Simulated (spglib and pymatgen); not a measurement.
An unreduced description of a crystal follows.

```cif
data_K8O8Sn4
_chemical_formula_sum 'K8 O8 Sn4'
_space_group_name_H-M_alt 'P 1'
_space_group_IT_number 1
_cell_length_a 7.48576
_cell_length_b 14.00022
_cell_length_c 7.45949
_cell_angle_alpha 72.532
_cell_angle_beta 57.486
_cell_angle_gamma 114.742
loop_
_space_group_symop_operation_xyz
  'x, y, z'
loop_
_atom_site_label
_atom_site_type_symbol
_atom_site_fract_x
_atom_site_fract_y
_atom_site_fract_z
_atom_site_occupancy
K1 K 0.33836 0.17280 0.04965 1
K2 K 0.34246 0.18400 0.52455 1
K3 K 0.92686 0.22190 0.96865 1
K4 K 0.57036 0.54520 0.68565 1
K5 K 0.98186 0.49610 0.76665 1
K6 K 0.20446 0.86760 0.86155 1
K7 K 0.70426 0.85040 0.87375 1
K8 K 0.56626 0.53400 0.21075 1
O1 O 0.60546 0.70930 0.31485 1
O2 O 0.96776 0.36750 0.16525 1
O3 O 0.73546 0.98290 0.07005 1
O4 O 0.37186 0.34220 0.16485 1
O5 O 0.94096 0.35050 0.57005 1
O6 O 0.30326 0.00870 0.42045 1
O7 O 0.17326 0.73510 0.66525 1
O8 O 0.53686 0.37580 0.57045 1
Sn1 Sn 0.93346 0.23400 0.44485 1
Sn2 Sn 0.62186 0.83230 0.40515 1
Sn3 Sn 0.28686 0.88570 0.33015 1
Sn4 Sn 0.97526 0.48400 0.29045 1
```

Task: Determine the space group and list the independent atoms.

Result: Triclinic, point group -1, Pearson symbol aP20; the primitive cell holds 20 atoms. Sites, in one of the equivalent choices of origin:

Space group P-1 (No. 2); a = 7.187 Å, b = 7.459 Å, c = 9.861 Å, α = 85.54°, β = 70.58°, γ = 61.44°

| atom | site | symmetry | x | y | z |
|---|---|---|---|---|---|
| K | 2i | 1 | 0.6096 | 0.4265 | 0.1371 |
| K | 2i | 1 | 0.0631 | 0.4550 | 0.1750 |
| K | 2i | 1 | 0.0702 | 0.9340 | 0.1862 |
| K | 2i | 1 | 0.2415 | 0.2560 | 0.4914 |
| Sn | 2i | 1 | 0.3959 | 0.0563 | 0.8750 |
| Sn | 2i | 1 | 0.3058 | 0.7050 | 0.4733 |
| O | 2i | 1 | 0.0657 | 0.2147 | 0.9832 |
| O | 2i | 1 | 0.4951 | 0.8110 | 0.0085 |
| O | 2i | 1 | 0.3428 | 0.4835 | 0.6239 |
| O | 2i | 1 | 0.1992 | 0.5983 | 0.3503 |

Structure: Materials Project mp-752692, relaxed with DFT. Analysis: spglib and pymatgen, 0.01 Å.
